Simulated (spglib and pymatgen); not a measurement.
Space group Fm-3m (No. 225); a = 11.082 Å, b = 11.082 Å, c = 11.082 Å, α = 90.00°, β = 90.00°, γ = 90.00°

| atom | site | symmetry | x | y | z |
|---|---|---|---|---|---|
| Rb | 8c | -43m | 0.2500 | 0.2500 | 0.2500 |
| Li | 4b | m-3m | 0.5000 | 0.5000 | 0.5000 |
| Tl | 4a | m-3m | 0.0000 | 0.0000 | 0.0000 |
| Br | 24e | 4m.m | 0.0000 | 0.0000 | 0.2515 |

**Question.** List all atoms of the conventional cell.

**Answer.** 40 atoms, in fractional coordinates:

```json
[
 {"atom": "Rb", "x": "0.2500", "y": "0.2500", "z": "0.2500"},
 {"atom": "Rb", "x": "0.2500", "y": "0.2500", "z": "0.7500"},
 {"atom": "Rb", "x": "0.2500", "y": "0.7500", "z": "0.2500"},
 {"atom": "Rb", "x": "0.2500", "y": "0.7500", "z": "0.7500"},
 {"atom": "Rb", "x": "0.7500", "y": "0.2500", "z": "0.2500"},
 {"atom": "Rb", "x": "0.7500", "y": "0.2500", "z": "0.7500"},
 {"atom": "Rb", "x": "0.7500", "y": "0.7500", "z": "0.2500"},
 {"atom": "Rb", "x": "0.7500", "y": "0.7500", "z": "0.7500"},
 {"atom": "Li", "x": "0.0000", "y": "0.0000", "z": "0.5000"},
 {"atom": "Li", "x": "0.0000", "y": "0.5000", "z": "0.0000"},
 {"atom": "Li", "x": "0.5000", "y": "0.0000", "z": "0.0000"},
 {"atom": "Li", "x": "0.5000", "y": "0.5000", "z": "0.5000"},
 {"atom": "Tl", "x": "0.0000", "y": "0.0000", "z": "0.0000"},
 {"atom": "Tl", "x": "0.0000", "y": "0.5000", "z": "0.5000"},
 {"atom": "Tl", "x": "0.5000", "y": "0.0000", "z": "0.5000"},
 {"atom": "Tl", "x": "0.5000", "y": "0.5000", "z": "0.0000"},
 {"atom": "Br", "x": "0.0000", "y": "0.0000", "z": "0.2515"},
 {"atom": "Br", "x": "0.0000", "y": "0.0000", "z": "0.7485"},
 {"atom": "Br", "x": "0.0000", "y": "0.2485", "z": "0.5000"},
 {"atom": "Br", "x": "0.0000", "y": "0.2515", "z": "0.0000"},
 {"atom": "Br", "x": "0.0000", "y": "0.5000", "z": "0.2485"},
 {"atom": "Br", "x": "0.0000", "y": "0.5000", "z": "0.7515"},
 {"atom": "Br", "x": "0.0000", "y": "0.7485", "z": "0.0000"},
 {"atom": "Br", "x": "0.0000", "y": "0.7515", "z": "0.5000"},
 {"atom": "Br", "x": "0.2485", "y": "0.0000", "z": "0.5000"},
 {"atom": "Br", "x": "0.2485", "y": "0.5000", "z": "0.0000"},
 {"atom": "Br", "x": "0.2515", "y": "0.0000", "z": "0.0000"},
 {"atom": "Br", "x": "0.2515", "y": "0.5000", "z": "0.5000"},
 {"atom": "Br", "x": "0.5000", "y": "0.0000", "z": "0.2485"},
 {"atom": "Br", "x": "0.5000", "y": "0.0000", "z": "0.7515"},
 {"atom": "Br", "x": "0.5000", "y": "0.2485", "z": "0.0000"},
 {"atom": "Br", "x": "0.5000", "y": "0.2515", "z": "0.5000"},
 {"atom": "Br", "x": "0.5000", "y": "0.5000", "z": "0.2515"},
 {"atom": "Br", "x": "0.5000", "y": "0.5000", "z": "0.7485"},
 {"atom": "Br", "x": "0.5000", "y": "0.7485", "z": "0.5000"},
 {"atom": "Br", "x": "0.5000", "y": "0.7515", "z": "0.0000"},
 {"atom": "Br", "x": "0.7485", "y": "0.0000", "z": "0.0000"},
 {"atom": "Br", "x": "0.7485", "y": "0.5000", "z": "0.5000"},
 {"atom": "Br", "x": "0.7515", "y": "0.0000", "z": "0.5000"},
 {"atom": "Br", "x": "0.7515", "y": "0.5000", "z": "0.0000"}
]
```

The structure is the DFT-relaxed one (GGA, GGA+U or r2SCAN) of Materials Project entry mp-1114027. (spglib and pymatgen; tolerance 0.01 Å.)
